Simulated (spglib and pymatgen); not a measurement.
Space group Pmma (No. 51); a = 8.743 Å, b = 4.276 Å, c = 7.505 Å, α = 90.00°, β = 90.00°, γ = 90.00°

```csv
atom,site,symmetry,x,y,z
Yb,2e,mm2,0.2500,0.0000,0.4006
In,4j,.m.,0.0630,0.5000,0.6846
In,2a,.2/m.,0.0000,0.0000,0.0000
In,2f,mm2,0.2500,0.5000,0.0681
Rh,2e,mm2,0.7500,0.0000,0.1969
```

Problem. Generate every atomic position in the conventional cell.

Solution. 12 atoms, in fractional coordinates:

```
atom       x       y       z
----  ------  ------  ------
Yb    0.2500  0.0000  0.4006
Yb    0.7500  0.0000  0.5994
In    0.0630  0.5000  0.6846
In    0.4370  0.5000  0.6846
In    0.5630  0.5000  0.3154
In    0.9370  0.5000  0.3154
In    0.0000  0.0000  0.0000
In    0.5000  0.0000  0.0000
In    0.2500  0.5000  0.0681
In    0.7500  0.5000  0.9319
Rh    0.2500  0.0000  0.8031
Rh    0.7500  0.0000  0.1969
```

Structure: Materials Project mp-672274, relaxed with DFT. (spglib and pymatgen; tolerance 0.01 Å.)
